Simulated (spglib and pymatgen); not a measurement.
**Al$_{2}$GaN$_{3}$ structure problem**

```
Al2GaN3
1.0
    5.73942    -1.56608     0.00000
    5.73942     1.56608     0.00000
   -1.89610     0.00000     7.16784
Al Ga N
4 2 6
Direct
  0.05590   0.05590   0.61070
  0.11110   0.11110   0.22340
  0.77710   0.77710   0.55560
  0.44590   0.44590   0.88670
  0.72270   0.72270   0.94220
  0.39040   0.39040   0.27830
  0.85260   0.85260   0.81480
  0.51870   0.51870   0.14710
  0.18180   0.18180   0.48510
  0.23520   0.23520   0.09880
  0.90500   0.90500   0.43630
  0.56840   0.56840   0.75620
```

### Question
Compute the reciprocal basis b1, b2, b3 (a_i·b_j = 2π δ_ij).

### Answer
rows in 1/Å:
```
 0.5474  -2.0060   0.1448
 0.5474   2.0060   0.1448
 0.0000   0.0000   0.8766
```

Zone volume 1.925 Å⁻³.

### Question
How many irreducible k-points remain of a Γ-centred 14×14×6 mesh, with time reversal?

### Answer
324 of 1176.

Coordinates from mp-1228953 of the Materials Project (computed, not measured). Analysis: spglib and pymatgen, 0.01 Å.
